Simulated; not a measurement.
## V2NCl2 MXene monolayer in a perpendicular field

Aim: how the V2NCl2 MXene monolayer screens a field along its normal, and what the field does to its bands. A positive field points along +c.

Method: plane-wave DFT, LDA+U, built-in PAW, in the first sound run; inputs show where later runs differ.

This is a report of a sequence of runs, with most program output left out.

In doubt: warnings of the run leave room for a lower electronic state, so energies may not be the lowest and differences between runs may mislead.

### Step 1. The structure

The cell holds 5 atoms: 2 Cl, 2 V and 1 N. Cell: a = 2.941 Å, b = 2.941 Å, c = 42.405 Å, α = 90.0°, β = 90.0°, γ = 120.0°. Vacuum lies along c.

### Step 2. Relaxing the slab

The starting cell is a guess, so the in-plane lattice and the atoms are relaxed first, with the slab cut off from its images along the normal.

input.yaml reads:

```yaml
crystal:
  lattice:
    - [2.940652, 0.0, 0.0]
    - [-1.470326, 2.5466793357, 0.0]
    - [0.0, 0.0, 42.4047636292]
  atoms:
    - { symbol: Cl, position: [0.3333333333, 0.6666666667, 0.4327344013] }
    - { symbol: V, position: [0.6666666667, 0.3333333333, 0.4726374389], spin: 2.0 }
    - { symbol: "N", position: [0.0, 0.0, 0.5] }
    - { symbol: V, position: [0.3333333333, 0.6666666667, 0.5273625611], spin: 2.0 }
    - { symbol: Cl, position: [0.6666666667, 0.3333333333, 0.5672655987] }
  periodic: [true, true, false]
magnetization:
  spin_polarized: true
kpoints:
  mp_grid: { grid: [12, 12, 1] }
hamiltonian:
  xc: lda
  hubbard: { sites: [{ species: V, l: d, u_eff: 4.0 }] }
scf:
  occupations: { method: fermi_dirac, width: 0.05 }
  convergence: { dr2_threshold: 1.0e-09 }
relax:
  f_tol: 0.004
  max_steps: 90
  cell: {}
output:
  write_potential: true
  write_density: true
  volumetric_format: npy
```

Command:

```console
$ dft run input.yaml --threads 4 --pin off --max-ram 6144MiB --backend cpu --events-out ev --progress --plain --runs-dir out
```

The job ended after 59 s (4 threads of Intel Xeon 6975P-C (Granite Rapids), shared host; peak memory 1.2 GiB).

Relaxation path:

```
step  energy less that of the first step (eV)  largest force component (eV/Å)  volume (Å³)
   1                                   0.0000                          1.0818       317.56
   2                                  -0.8084                          0.1511       349.57
   3                                  -1.1011                          0.6741       382.86
   4                                  -1.1243                          0.2170       385.66
   5                                  -1.1271                          0.0069       388.34
   6                                  -1.1272                          0.0191       387.95
   7                                  -1.1273                          0.0000       387.89
  8*                                  -1.2020                          0.0074       387.89
   9                                  -1.2075                          0.0002       393.27
  10                                  -1.2074                          0.0040       394.40
  11                                  -1.2074                          0.0002       394.41
 12*                                  -1.2090                          0.0003       394.41
 12*                                  -1.2090                          0.0003       394.41
```

Relaxation steps marked * repeat the geometry before them on a plane-wave basis chosen anew for their cell, so energy and pressure can jump there.

Forces are held to the 12 operations that the run works with; a distortion that breaks them can't arise in this run.

```
cell as run  before  after   change
      a (Å)   2.941  3.277  +11.4 %
      b (Å)   2.941  3.277  +11.4 %
```

The atoms that moved most (Å, along periodic axes as changes of fractional coordinates times the final cell, across vacuum about the mean position):

```
atom     dx     dy      dz  length
 Cl5  0.000  0.000  -0.244   0.244
 Cl1  0.000  0.000   0.244   0.244
  V4  0.000  0.000  -0.097   0.097
  V2  0.000  0.000   0.097   0.097
```

The relaxed structure:

```xyz
5
Lattice="3.2772 0.0000 0.0000 -1.6386 2.8381 0.0000 0.0000 0.0000 42.4048" Properties=species:S:1:pos:R:3
Cl    0.0000    1.8921   18.5943
V     1.6386    0.9460   20.1390
N     0.0000    0.0000   21.2024
V     0.0000    1.8921   22.2658
Cl    1.6386    0.9460   23.8104
```

Numbers from this step:

```
energy at zero smearing : -8181.8420 eV
total moment            : 5.000 μB
site moments            : -0.01601, 2.070, -0.2777, 2.070, -0.01601 μB
```

Site moment by atom:

```
atom  site moment (μB)
 Cl1             -0.02
  V2              2.07
  N3             -0.28
  V4              2.07
 Cl5             -0.02
```

The lattice constant a goes from 2.941 to 3.277 Å.

### Step 3. Single point, field 0

A sawtooth potential applies the field, turning back in the middle of the vacuum. With the dipole correction the typed value is the field outside the slab. The induced dipole is small, so the SCF threshold is tight.

The cell differs from the one that the last finished run ended in (c 42.405 → 23.216 Å).

input.yaml reads:

```yaml
crystal:
  lattice:
    - [3.2771837537, 0.0, 0.0]
    - [-1.6385918769, 2.8381243836, 0.0]
    - [0.0, 0.0, 23.2161360122]
  atoms:
    - { symbol: Cl, position: [0.3333333333, 0.6666666667, 0.3876614091], spin: -0.02 }
    - { symbol: V, position: [0.6666666667, 0.3333333333, 0.4541957031], spin: 2.07 }
    - { symbol: "N", position: [0.0, 0.0, 0.5], spin: -0.28 }
    - { symbol: V, position: [0.3333333333, 0.6666666667, 0.5458042969], spin: 2.07 }
    - { symbol: Cl, position: [0.6666666667, 0.3333333333, 0.6123385909], spin: -0.02 }
magnetization:
  spin_polarized: true
kpoints:
  mp_grid: { grid: [18, 18, 1] }
  band_path:
    path: [[0, 0, 0], [0.5, 0, 0], [0.33333333, 0.33333333, 0], [0, 0, 0]]
    npoints: 16
hamiltonian:
  xc: lda
  hubbard: { sites: [{ species: V, l: d, u_eff: 4.0 }] }
scf:
  occupations: { method: fermi_dirac, width: 0.05 }
  convergence: { dr2_threshold: 1.0e-10 }
efield:
  axis: 3
  dipole_correction: true
  ramp_position: 0.97
  ramp_width: 0.06
  amplitude: 0
output:
  dos: { projected: true, e_range: [-6, 5] }
  bader: true
  write_potential: true
  write_density: true
  volumetric_format: npy
  elf: true
```

Wall time 22 s (4 threads); peak memory 0.99 GiB; 85 s of CPU time.

This step gave:

* energy at zero smearing: -8181.8419 eV
* dipole along the normal: -5.02e-7 e·Å
* gap along the path: 0.4427 eV
* ionisation energy, upper face: 5.811 eV
* electron affinity, upper face: 5.368 eV
* gap, the smaller of path and mesh: 0.4419 eV

Running mean over a fixed 2.8 Å (it still follows the layers) of the planar mean; the ramp of the sawtooth is left out. Electron's electrostatic potential energy less the Fermi level against z:

```
z (Å)  electron's electrostatic potential energy less the Fermi level (eV)
    3                                                                 5.54
    4                                                                 5.54
    5                                                                 5.54
    6                                                                 5.52
    7                                                                 4.89
    8                                                                0.605
    9                                                                -3.59
   10                                                                -7.30
   11                                                                -7.79
   12                                                                -8.08
   13                                                                -7.46
   14                                                                -4.63
   15                                                               -0.276
   16                                                                 4.26
   17                                                                 5.50
   18                                                                 5.54
   19                                                                 5.54
   20                                                                 5.54
```

The density of states has structure finer than the step of the table below, so its rows give means over 0.2 eV, whole bins alone (the curve runs from -6 to 2.16 eV). Peaks (eV: height): total -5.59: 9.98, -4.24: 8.51, -3.63: 11.4, -3.38: 12.4, -3.05: 10.1, -0.60: 15.8, 0.45: 8.32; up -5.59: 7.74, -4.15: 6.58, -3.38: 7.39, -0.60: 15.8, -0.49: 7.76, -0.40: 7.66, 0.45: 8.32; down -5.61: 2.98, -5.23: 5.97, -4.24: 3.47, -3.77: 4.39, -3.63: 8.12, -3.38: 5.05, -3.05: 8.83.

Density of states against energy, zero at the Fermi level of the run, which the smearing sets inside the gap; means over each step; values in states/eV a cell:

```
energy (eV)  total     up   down
       -5.8   4.07   2.29   1.77
       -5.6   5.66   3.21   2.45
       -5.4   3.65   1.66   1.99
       -5.2   5.58   2.03   3.55
       -5.0   3.35   1.41   1.94
       -4.8   2.12   1.09   1.03
       -4.6   2.98   1.28   1.71
       -4.4   4.39   2.28   2.11
       -4.2   6.82   4.92   1.90
       -4.0   4.28   2.93   1.35
       -3.8   5.48   2.85   2.63
       -3.6   8.07   3.37   4.70
       -3.4   8.75   4.39   4.36
       -3.2   5.50   2.58   2.93
       -3.0   5.26   1.28   3.98
       -2.8   2.92  0.975   1.95
       -2.6   2.47   1.04   1.43
       -2.4   2.46   1.30   1.16
       -2.2   1.23  0.857  0.375
       -2.0   1.35   1.24  0.101
       -1.8   1.54   1.54      0
       -1.6   1.39   1.39      0
       -1.4   1.56   1.56      0
       -1.2   1.72   1.72      0
       -1.0   3.05   3.05      0
       -0.8  0.124  0.124      0
       -0.6   4.70   4.70      0
       -0.4   5.50   5.50      0
       -0.2  0.429  0.429      0
        0.0      0      0      0
        0.2  0.363  0.363      0
        0.4   4.44   4.44      0
        0.6  0.107  0.107      0
        0.8      0      0      0
        1.0      0      0      0
        1.2      0      0      0
        1.4  0.404      0  0.404
        1.6  0.629      0  0.629
        1.8  0.699      0  0.699
        2.0   2.75   1.92  0.828
```

Projected DOS per atom over height of the atomic layer and energy from the Fermi level. Layers: Cl V N V Cl from below.

Values in states/eV, 22 rows by 5 columns, each cell a mean:
```
0.09 0.88 0.02 0.88 0.09
0.01 0.29 0.00 0.29 0.01
0.00 0.06 0.00 0.06 0.00
0.00 0.00 0.00 0.00 0.00
0.08 0.69 0.72 0.69 0.08
0.01 0.12 0.15 0.12 0.01
0.09 0.71 0.24 0.71 0.09
0.10 1.54 0.23 1.54 0.10
0.09 0.88 0.12 0.88 0.09
0.09 0.70 0.10 0.70 0.09
0.15 0.51 0.12 0.51 0.15
0.22 0.32 0.16 0.32 0.22
0.47 0.44 0.50 0.44 0.47
0.76 0.39 0.92 0.39 0.76
1.81 0.68 1.98 0.68 1.81
2.10 0.70 2.05 0.70 2.10
1.34 0.56 0.97 0.56 1.34
1.59 0.61 1.00 0.61 1.59
1.00 0.20 0.19 0.20 1.00
1.29 0.43 0.90 0.43 1.29
1.40 0.42 0.80 0.42 1.40
1.18 0.37 0.58 0.37 1.18
```
Columns: height of the atomic layer (Å) from 9 to 14.2 (not evenly spaced); rows upwards: energy from the Fermi level (eV) from -5.96 to 2.14.

Projected DOS per atom, spin up over height of the atomic layer and energy from the Fermi level. Layers: Cl V N V Cl from below.

Ten even steps from '_' (0.00 states/eV) to '@' (1.54 states/eV), each cell a mean:
```
__--__--__
__________
__________
__________
__======__
__________
__==..==__
__@@..@@__
__++__++__
__==__==__
__--__--__
__::__::__
__::__::__
....__....
++------++
**::--::**
==--==--==
==--++--==
::______::
--......--
==..::..==
--..::..--
```
Columns: height of the atomic layer (Å) from 9 to 14.2 (not evenly spaced); rows upwards: energy from the Fermi level (eV) from -5.96 to 2.14.

Projected DOS per atom, spin down over height of the atomic layer and energy from the Fermi level. Layers: Cl V N V Cl from below.

Values in states/eV, 22 rows by 5 columns, each cell a mean:
```
0.02 0.38 0.01 0.38 0.02
0.01 0.29 0.00 0.29 0.01
0.00 0.06 0.00 0.06 0.00
0.00 0.00 0.00 0.00 0.00
0.00 0.00 0.00 0.00 0.00
0.00 0.00 0.00 0.00 0.00
0.00 0.00 0.00 0.00 0.00
0.00 0.00 0.00 0.00 0.00
0.00 0.00 0.00 0.00 0.00
0.00 0.00 0.00 0.00 0.00
0.00 0.00 0.00 0.00 0.00
0.08 0.00 0.07 0.00 0.08
0.32 0.05 0.42 0.05 0.32
0.56 0.12 0.84 0.12 0.56
0.98 0.20 1.45 0.20 0.98
1.06 0.35 1.58 0.35 1.06
0.59 0.10 0.26 0.10 0.59
0.88 0.09 0.14 0.09 0.88
0.58 0.07 0.11 0.07 0.58
0.81 0.16 0.73 0.16 0.81
0.75 0.16 0.43 0.16 0.75
0.58 0.11 0.20 0.11 0.58
```
Columns: height of the atomic layer (Å) from 9 to 14.2 (not evenly spaced); rows upwards: energy from the Fermi level (eV) from -5.96 to 2.14.

Deep bands are left out, so band numbers here count from the lowest band kept and differ from the log's. Electronic bands along the path, in eV, zero at the Fermi level of the run, which the smearing sets inside the gap; # counts the bands kept:

```
  point  up #12  up #13  up #14  up #15  down #7  down #8  down #9  down #10
      Γ   -1.76   -0.54   -0.54    0.17    -2.57    -2.01    -2.01      2.64
halfway   -1.12   -0.39   -0.28    0.36    -3.02    -2.66    -2.61      1.91
      M   -0.88   -0.60   -0.56    0.27    -3.36    -3.19    -3.14      1.34
halfway   -1.11   -0.59   -0.55    0.43    -3.67    -3.50    -3.09      2.00
      K   -1.51   -0.51   -0.51    0.42    -3.72    -3.72    -3.05      3.18
halfway   -0.99   -0.43   -0.32    0.49    -3.27    -3.03    -2.70      2.24
      Γ   -1.76   -0.54   -0.54    0.17    -2.57    -2.01    -2.01      2.64
```

Spin density in the ca plane at fractional y = 0.333, with atoms of V and Cl within 0.2 Å of it.

Ten even steps from '0' (0.0 e/Å³) to '9' (2.3 e/Å³), each cell a mean:
```
00000000000000000000110000000000000000000000
00000000000000000001441000000000000000000000
00000000000000000014994100000000000000000000
00000000000000000003773100000000000000000000
00000000000000000000220000000000000000000000
00000000000000000000000000000000000000000000
00000000000000000000000000000000000000000000
00000000000000000000000000000000000000000000
00000000000000000000000000000000000000000000
```
Columns run along c (16.0 Å, from fractional 0.13 to 0.82 of the cell), rows up along a (3.3 Å). Atoms in or near the plane, at fractional coordinates: V at (0.45, 0.67), Cl at (0.61, 0.67).

ELF in the ca plane at fractional y = 0.333, with atoms of V and Cl within 0.2 Å of it. It is the smooth field of the valence electrons, not physical close to the nuclei.

Ten even steps from '0' (0.00) to '9' (0.89), each cell a mean:
```
00000000000001345421431232115899986310000000
00000000000000011115775211137988998520000000
00000000000000000138887311148845998520000000
00000000000000001127886211148867998520000000
00000000000000123313662121126999997410000000
00000000000012467641222442113688764100000000
00000000000024788862124652221233210000000000
00000000000025789873125752221111000000000000
00000000000013678851113552111466531000000000
```
Columns run along c (16.0 Å, from fractional 0.13 to 0.82 of the cell), rows up along a (3.3 Å). Atoms in or near the plane, at fractional coordinates: V at (0.45, 0.67), Cl at (0.61, 0.67).

Valence density in the ca plane at fractional y = 0.333, with atoms of V and Cl within 0.2 Å of it. It is the smooth field of the valence electrons, not physical close to the nuclei.

Ten steps, logarithmic in the rise over the least value, from '0' (0 e/Å³) to '9' (13 e/Å³), each cell a mean:
```
00000000000000012223443222122344320000000000
00000000000000001126886311123555531000000000
00000000000000001137997411124544541000000000
00000000000000001137997311124555531000000000
00000000000000011224664221123455421000000000
00000000000000122222332222222333210000000000
00000000000000123322122333322111100000000000
00000000000000133322122333332111000000000000
00000000000000123322222332222222110000000000
```
Columns run along c (16.0 Å, from fractional 0.13 to 0.82 of the cell), rows up along a (3.3 Å). Atoms in or near the plane, at fractional coordinates: V at (0.45, 0.67), Cl at (0.61, 0.67).

The gap is 0.44 eV, with the valence edge 5.81 eV and the conduction edge 5.37 eV under the upper vacuum level.

### Step 4. Atoms held, field 0.1 V/Å

input.yaml: that of step 3 with these lines changed.

```diff
@@ -29,6 +29,4 @@
   ramp_width: 0.06
-  amplitude: 0
+  amplitude: 0.1
 output:
-  dos: { projected: true, e_range: [-6, 5] }
-  bader: true
   write_potential: true
@@ -36,2 +34 @@
   volumetric_format: npy
-  elf: true
```

Elapsed: 17 s, on 4 threads; peak memory 0.99 GiB; 63 s of CPU time.

The dipole is 0.0333 e·Å, and the gap 0.442 eV.

### Step 5. Single point, field -0.1 V/Å

input.yaml: that of step 4 with these lines changed.

```diff
@@ -29,3 +29,3 @@
   ramp_width: 0.06
-  amplitude: 0.1
+  amplitude: -0.1
 output:
```

The job ended after 18 s (4 threads; peak memory 0.99 GiB; 64 s of CPU time).

The dipole is -0.0333 e·Å, and the gap 0.442 eV.

### Step 6. Single point, field 0.2 V/Å

input.yaml: that of step 5 with these lines changed.

```diff
@@ -29,3 +29,3 @@
   ramp_width: 0.06
-  amplitude: -0.1
+  amplitude: 0.2
 output:
```

Wall time 18 s (4 threads); peak memory 0.99 GiB.

The dipole is 0.0665 e·Å, and the gap 0.442 eV.

### Step 7. Atoms held, field -0.2 V/Å

input.yaml: that of step 6 with these lines changed.

```diff
@@ -29,3 +29,3 @@
   ramp_width: 0.06
-  amplitude: 0.2
+  amplitude: -0.2
 output:
```

The job ended after 18 s (4 threads; peak memory 0.99 GiB; 64 s of CPU time).

The dipole is -0.0665 e·Å, and the gap 0.442 eV.

### Step 8. Atoms held, field 0.35 V/Å

input.yaml: that of step 7 with these lines changed.

```diff
@@ -29,4 +29,6 @@
   ramp_width: 0.06
-  amplitude: -0.2
+  amplitude: 0.35
 output:
+  dos: { projected: true, e_range: [-6, 5] }
+  bader: true
   write_potential: true
@@ -34 +36,2 @@
   volumetric_format: npy
+  elf: true
```

Run time: 24 s. Hardware: 4 threads; peak memory 1 GiB; 88 s of CPU time.

The dipole is 0.116 e·Å, and the gap 0.441 eV.

(Part 1 of 2 ends here.)

[Logs are printed without paths, hosts, clocks, repeated set-up lines and the standing remarks that a program may print on its own settings, such as how far it seeks lower states.]

[Hosts, paths, dates, database ids (printed as entryN), source tags and the programs' standing remarks are cut or masked in the printed files.]

[Maps of the electrostatic potential energy from the program leave out the sawtooth potential of an applied field or a dipole correction, so their vacuum need not be flat; planar profiles and work functions include it.]

[The density of states shown here was stored with 400 of the rows of the run's finer table, so its peaks can read low, often by over a quarter, or be missed, and its means over a window can be off by a tenth or more.]
